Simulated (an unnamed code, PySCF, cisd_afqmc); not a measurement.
Species: AlF, charge 0, singlet. AlF (SMILES [F][Al]).
B3LYP-D3(BJ)/def2-TZVP minimum from the unnamed code:
```xyz
2

Al     0.0000     0.0000    -0.6838
F      0.0000     0.0000     0.9878
```

Atomisation energy term by term, kcal/mol (programs: unnamed code, cisd_afqmc). Radicals and triplets start from unrestricted determinants; spin-orbit coupling is neglected. Correlated methods leave the cores frozen. Rows without X2C or -DK are non-relativistic. The Monte Carlo rows (phaseless AFQMC, CISD trial, step 0.005/hartree) carry one-sigma bars that omit the constraint's bias. Outlying blocks are dropped, and bars are widened where a walk drifts. Over all cases where full CI ran beside it in this data, AFQMC minus full CI had a median of +0.1 mEh and passed +0.4 mEh in a tenth of the cases. CBS(X,Y): correlation extrapolated as X^-3, Hartree-Fock from the larger set (Q,5: extrapolated as (X+1)exp(-9√X)). A bracket is a step between two methods taken in the basis named. 'core' is core correlation in cc-pwCVTZ (1s frozen past Ne), 'X2C' scalar relativity in cc-pVTZ-DK, both at CCSD(T). Where a partner has so few electrons that a lower coupled-cluster level is exact, that level stands in.

```
term                                                          basis  kcal/mol
-----------------------  ------------------------------------------  --------
Hartree-Fock                           CBS(cc-pV(Q+d)Z,cc-pV(5+d)Z)    119.64
CCSD correlation                       CBS(cc-pV(Q+d)Z,cc-pV(5+d)Z)     40.33
(T)                                    CBS(cc-pV(Q+d)Z,cc-pV(5+d)Z)      3.47
CCSDT(Q) - CCSD(T)                                      cc-pV(Q+d)Z     -0.14
CCSDTQ - CCSDT(Q)                                       cc-pV(D+d)Z     -0.04
core correlation                                          cc-pwCVTZ      0.22
scalar relativity                                   X2C, cc-pVTZ-DK     -0.28
minus zero-point energy  Hessian by PySCF at B3LYP-D3(BJ)/def2-TZVP     -1.11
sum: D0                                                                 162.1
```

The step beyond CCSD(T) by other levels: CCSDTQ in cc-pV(D+d)Z 0.17; AFQMC/CISD in cc-pV(D+d)Z 0.47 ± 0.19; CCSDT(Q) in cc-pV(D+d)Z 0.21; AFQMC/CISD in cc-pV(T+d)Z -0.19 ± 0.22; CCSDT(Q) in cc-pV(T+d)Z -0.11; AFQMC/CISD in cc-pV(Q+d)Z 0.06 ± 0.26 kcal/mol.
